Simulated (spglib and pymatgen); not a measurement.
The cell below is in an arbitrary setting: basis, origin, orientation and order of atoms are not standard.

```yaml
crystal:
  lattice:
    - [2.20428, 5.28380, 0.00000]
    - [2.20428, -5.28380, 0.00000]
    - [4.40855, 0.00000, -7.81765]
  atoms:
    - { symbol: Ca, position: [0.41267, 0.08591, 0.79706] }
    - { symbol: Ca, position: [0.04685, 0.45173, 0.29706] }
    - { symbol: In, position: [0.53401, 0.36083, 0.09893] }
    - { symbol: In, position: [0.13775, 0.96457, 0.49519] }
    - { symbol: In, position: [0.92551, 0.17681, 0.99519] }
    - { symbol: In, position: [0.32177, 0.57307, 0.59893] }
    - { symbol: Pt, position: [0.69716, 0.80142, 0.79706] }
    - { symbol: Pt, position: [0.76236, 0.73622, 0.29706] }
```

Q: Determine the space group and list the independent atoms.

A: Orthorhombic, point group mmm, Pearson symbol oS16; the primitive cell holds 8 atoms. Sites, in one of the equivalent choices of origin:

Space group Cmcm (No. 63); a = 4.4085 Å, b = 10.5676 Å, c = 7.8177 Å, α = 90.00°, β = 90.00°, γ = 90.00°

| atom | site | symmetry | x | y | z |
|---|---|---|---|---|---|
| Ca | 4c | m2m | 0.0000 | 0.0671 | 0.7500 |
| In | 8f | m.. | 0.0000 | 0.6439 | 0.0519 |
| Pt | 4c | m2m | 0.0000 | 0.2174 | 0.2500 |

The structure is the DFT-relaxed one (GGA, GGA+U or r2SCAN) of Materials Project entry mp-21027. Analysis: spglib and pymatgen, 0.01 Å.
